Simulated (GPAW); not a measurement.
# 1 ML Fe on Ag(001), 3 substrate layers: exchange couplings by hand from total energies

Aim: get Heisenberg couplings of 1 ML Fe on Ag(001), 3 substrate layers from the energies of collinear orders, with pencil and paper, and test them on an order left out of the fit.

Calculated with GPAW 26.7.0; PBE; plane waves with GPAW's PAW setups, scalar-relativistic.

### 1. The structure

The cell holds 4 atoms: 3 Ag and 1 Fe. Its edges and angles: a = 2.889 Å, b = 2.889 Å, c = 19.858 Å, α = 90.0°, β = 90.0°, γ = 90.0°. pseudomorphic film on the substrate's lattice, hard-sphere layer spacings, unrelaxed, 14 A of vacuum. Vacuum lies along c.

### 2. The parallel order

All energies count from this run.

Contents of order1.py:

```python
import json
import numpy as np
from ase import Atoms
from ase.parallel import paropen, parprint
from gpaw import GPAW

atoms = Atoms(['Ag', 'Ag', 'Ag', 'Fe'],
    cell=[[2.888885, 0.0, 0.0],
         [0.0, 2.888885, 0.0],
         [0.0, 0.0, 19.857838]],
    scaled_positions=[[0.0, 0.0, 0.352506],
         [0.5, 0.5, 0.455374],
         [0.0, 0.0, 0.558243],
         [0.5, 0.5, 0.647494]],
    pbc=True,
    magmoms=[0.0, 0.0, 0.0, 2.8])
atoms.calc = GPAW(mode={'name': 'pw', 'ecut': 500},
    xc='PBE',
    kpts={'size': (12, 12, 1), 'gamma': True},
    occupations={'name': 'fermi-dirac', 'width': 0.05},
    convergence={'density': 1e-05, 'energy': 1e-05},
    maxiter=250,
    symmetry={'tolerance': 1e-4},
    txt='order1.txt')
e = atoms.get_potential_energy(force_consistent=True)
res = {'free_energy': e, 'energy_sigma0': atoms.get_potential_energy(), 'fermi_energy': atoms.calc.get_fermi_level()}
res['moments'] = atoms.get_magnetic_moments().tolist()
res['total'] = atoms.get_magnetic_moment()
parprint('site moments (muB):', np.round(res['moments'], 3))
parprint(f"total moment: {res['total']:.3f} muB")
parprint(f'free energy: {e:.6f} eV')
atoms.calc.write('order1.gpw')
with paropen('results.json', 'w') as f:
    json.dump(res, f)
```

Run with:

```console
$ OMP_NUM_THREADS=1 mpirun -n 4 gpaw python order1.py > order1.log
```

Numbers of over 12 decimals in the logs are rounded to 6 here.

Output:

```text
site moments (muB): [-0.004 -0.01   0.009  2.958]
total moment: 3.017 muB
free energy: -15.279603 eV

--- order1.txt ---
Input parameters:
  mode=PW(ecut=500),
  convergence={'density': 1e-05, 'energy': 1e-05},
  kpts=MonkhorstPack(size=(12, 12, 1), gamma=True),
  maxiter=250,
  occupations=Occupations(name='fermi-dirac', width=0.05),
  symmetry=Symmetry(tolerance=0.0001),
  xc=XC(name='PBE')

[...]
|         26 |        -2.244 |     1.000 |        -1.987 |     1.000 |
[...]
|         36 |         6.671 |     0.000 |         6.705 |     0.000 |
|         37 |         7.852 |     0.000 |         7.940 |     0.000 |
|         38 |        10.387 |     0.000 |        10.434 |     0.000 |
|        ... |               |           |               |           |
|         41 |        11.859 |     0.000 |        11.999 |     0.000 |

No gap
No difference between direct/indirect transitions

[key lines of the parts left out:]
Free energy:     -15.279603
Converged in 20 steps
dipole moment: (-18.065383, -18.065383, 0.006600)  # |e|*Ang
Fermi level: 0.755
```

Elapsed: 68 s, on 4 MPI ranks of Arm Neoverse V1, shared host; peak memory 1 GiB.

Spin moment in the augmentation sphere by atom:

```
atom  spin moment in the augmentation sphere (μB)
 Ag1                                         0.00
 Ag2                                        -0.01
 Ag3                                         0.01
 Fe4                                         2.96
```

Read from the output:

| Item | Value |
| --- | --- |
| magnetization | 3.017 μB |
| final state | ferromagnetic |

After 20 cycles the largest moment stands at 2.96 μB.

### 3. The orders used for the fit

The other orders were run with the same settings, on meshes that hold the same points. Free energies (smearing 0.05 eV, its entropy term included) are divided by the number of Fe atoms; q is in fractions of the reciprocal vectors of the first run's cell.

```
              order  atoms     mesh  free energy (eV)  eV per Fe  largest moment (μB)
                F +      4  12×12×1          -15.2796   -15.2796                 2.96
AF q=(1/2,1/2,0) +-      8   6×12×1          -30.1545   -15.0773                 2.95
```

### 4. Counting neighbours

With E = −Σ J e_i·e_j over ordered pairs of unit vectors, turning a neighbour from parallel to opposed costs 2J a Fe atom. So an order lies 2 Σ n J over the parallel one, n being the opposed neighbours in each shell.

```
shell  distance (Å)  neighbours  opposed in AF q=(1/2,1/2,0) +-  opposed in AF q=(0,1/2,0) +-
   J1          2.89           4                               4                             2
   J2          4.09           4                               0                             4
```

Only J1 is kept.

### 5. Solving

```
2 × 4 × J1 = +202.33 meV    (AF q=(1/2,1/2,0) +-)
J1 = +25.29 meV
```

### 6. The test

The couplings now give the orders that were left out:

```
2 × 2 × (+25.29) = +101.16 meV    (AF q=(0,1/2,0) +-)
```

The runs themselves:

```
            order  atoms    mesh  free energy (eV)  eV per Fe  largest moment (μB)  over the parallel order (meV)  foretold (meV)
AF q=(0,1/2,0) +-      8  12×6×1          -30.2799   -15.1400                 2.94                        +139.64         +101.16
```

### 7. One more shell

The miss asks for the next shell, which takes one more order into the fit and leaves none for a test.

```
2 × 4 × J1 = +202.33 meV    (AF q=(1/2,1/2,0) +-)
2 × 2 × J1 + 2 × 4 × J2 = +139.64 meV    (AF q=(0,1/2,0) +-)
J1 = +25.29 meV
J2 = +4.81 meV
```

### 8. Outcome

```
J1 (Fe–Fe at 2.89 Å)                : 25.3 meV
largest miss on the orders left out : 38 meV
J1 with 2 shells                    : 25.3 meV
J2 with 2 shells                    : 4.81 meV
```

The model misses the order left out by 38 meV, 19 % of the span of the orders, so it holds only roughly. With the next shell added the couplings are J1 = +25.29 and J2 = +4.81 meV, untested. The first dropped shell that the test feels is J2 at 4.09 Å. The site moments spread by 0.69 % over the orders. In a metal couplings reach far, and the mesh was not tested. The couplings are effective ones: further shells with opposed neighbours are folded into them or show in the miss. No mean-field temperature is given: it needs a model that holds, an unfrustrated order and couplings in all three dimensions.

[Logs and program files are shortened in this print: banners, set-up blocks, solver, clock and traceback lines can be left out without a mark of their own.]

[Logs are printed without paths, hosts, clocks, repeated set-up lines and the standing remarks that a program may print on its own settings, such as how far it seeks lower states.]

[Hosts, paths, dates, database ids (printed as entryN), source tags and the programs' standing remarks are cut or masked in the printed files.]

[Where a cell is said to come from a database of computed structures, the database is the Materials Project.]
